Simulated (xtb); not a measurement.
Harmonic IR lines of one isomer of C$_{3}$H$_{4}$O, unscaled. Calculation: GFN2-xTB (xtb).

wavenumber (cm⁻¹): 563 (vw), 917 (w), 946 (w), 1016 (w), 1136 (w), 1409 (w), 1667 (w), 1753 (vs), 2754 (m), 3093 (w), 3128 (w)

Q: Name which structure gives these lines.
(A) `CC#CO`
(B) `C=CC=O`
(C) `C=C1CO1`
(D) `C#COC`

A: B, `C=CC=O`
